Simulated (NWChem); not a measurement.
C3H6Se; SMILES C1C[Se]C1

```xyz
10

C     -0.1871    -1.7154     0.0000
C      0.1394    -0.7768     1.1683
Se    -0.0261     0.8104     0.0000
C      0.1394    -0.7768    -1.1683
H      0.3655    -2.6697     0.0000
H     -1.2622    -1.9497     0.0000
H     -0.5551    -0.7917     2.0192
H      1.1715    -0.8688     1.5361
H      1.1715    -0.8688    -1.5361
H     -0.5551    -0.7917    -2.0192
```
Atoms are numbered in this order, from 1.

Results from NWChem. Medium grid unless said otherwise, to which SCAN and Minnesota functionals are sensitive. Geometry: optimised at PBE0/def2-SVP. B3LYP is NWChem's, with the RPA form of VWN correlation.

**Question.** Among these, which level gives the highest value of “dipole (D)”?
A. r2SCAN/def2-SVP
B. LDA (Slater exchange, VWN5)/def2-SVP
C. B3LYP/def2-SVP
D. PBE/def2-SVP

**Answer.** A, r2SCAN/def2-SVP. Values: PBE/def2-SVP 1.59; B3LYP/def2-SVP 1.61; LDA (Slater exchange, VWN5)/def2-SVP 1.63; r2SCAN/def2-SVP 1.77
